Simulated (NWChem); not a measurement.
System meant: C$_{2}$H$_{3}$AlFNO; SMILES [CH3][Al]([F])[N]=C=O

Input file for NWChem:

```
start job
memory heap 200 mb stack 900 mb global 1100 mb
geometry units angstroms noautosym nocenter noautoz
  Al    -0.038300     0.903081    -0.002344
  F     -1.559496     1.574073     0.003575
  C      1.550628     1.996340    -0.002232
  H      2.227170     1.709564    -0.823545
  H      2.114917     1.858789     0.935034
  H      1.317818     3.066800    -0.103606
  N      0.014031    -0.869027    -0.001716
  C      0.009240    -2.070326     0.000117
  O      0.013498    -3.237969     0.001842
end
basis spherical
  * library def2-svp
end
dft
  xc xtpss03 ctpss03
  iterations 150
end
property
  shielding
end
task dft property
```

End of the output:

```
 Vector   29  Occ=0.000000D+00  E= 1.074634D-02
              MO Center=  1.5D-01, -1.1D+00, -1.3D-03, r^2= 4.6D+00
   Bfn.  Coefficient  Atom+Function         Bfn.  Coefficient  Atom+Function
  ----- ------------  ---------------      ----- ------------  ---------------
    35     -0.575943  3 C  s                 11      0.554711  1 Al px
    79     -0.523296  8 C  px                82     -0.475854  8 C  px
    96      0.331416  9 O  px                93      0.321331  9 O  px
    58      0.309761  6 H  s                  4      0.286277  1 Al s
    68      0.242274  7 N  px                65     -0.193581  7 N  px

 center of mass
 --------------
 x =  -0.10689348 y =  -0.07135808 z =  -0.00013443

 moments of inertia (a.u.)
 ------------------
        1299.672588965458          -0.464811991277           0.494615763295
          -0.464811991277         312.853597881852           0.246008818533
           0.494615763295           0.246008818533        1601.269995282169

     Multipole analysis of the density
     ---------------------------------

     L   x y z        total         alpha         beta         nuclear
     -   - - -        -----         -----         ----         -------
     0   0 0 0      0.000000    -26.000000    -26.000000     52.000000

     1   1 0 0      0.684882     -0.311357     -0.311357      1.307596
     1   0 1 0      0.680159      0.235194      0.235194      0.209771
     1   0 0 1     -0.000592      0.000063      0.000063     -0.000718

     2   2 0 0    -31.259410   -100.455258   -100.455258    169.651106
     2   1 1 0      2.264754    -11.833038    -11.833038     25.930829
     2   1 0 1      0.026727      0.125724      0.125724     -0.224720
     2   0 2 0    -35.384579   -352.437214   -352.437214    669.489850
     2   0 1 1      0.008140      0.057543      0.057543     -0.106946
     2   0 0 2    -26.274548    -15.928977    -15.928977      5.583407

          -----------------------------------------
          Chemical Shielding Tensors (GIAO, in ppm)
          -----------------------------------------

 ------------------------------------------------------------------------
  xtpss03: d2 not coded                    0
 ------------------------------------------------------------------------
 ------------------------------------------------------------------------
  current input line :
    24: task dft property
 ------------------------------------------------------------------------
 ------------------------------------------------------------------------
 This error has not yet been assigned to a category
 ------------------------------------------------------------------------
 For more information see the NWChem manual at https://nwchemgit.github.io

0: xtpss03: d2 not coded:Received an Error in Communication
```

Q: What is wrong, and how is it mended?

A: The program stopped with an error. Cause: this functional's second derivatives, which shieldings need, aren't coded here; the fix takes a hybrid GGA instead. This input runs:
```
start job
memory heap 200 mb stack 900 mb global 1100 mb
geometry units angstroms noautosym nocenter noautoz
  Al    -0.038300     0.903081    -0.002344
  F     -1.559496     1.574073     0.003575
  C      1.550628     1.996340    -0.002232
  H      2.227170     1.709564    -0.823545
  H      2.114917     1.858789     0.935034
  H      1.317818     3.066800    -0.103606
  N      0.014031    -0.869027    -0.001716
  C      0.009240    -2.070326     0.000117
  O      0.013498    -3.237969     0.001842
end
basis spherical
  * library def2-svp
end
dft
  xc pbe0
  iterations 150
end
property
  shielding
end
task dft property
```
It converges to -549.66102 Ha (PBE0/def2-SVP, GIAO).
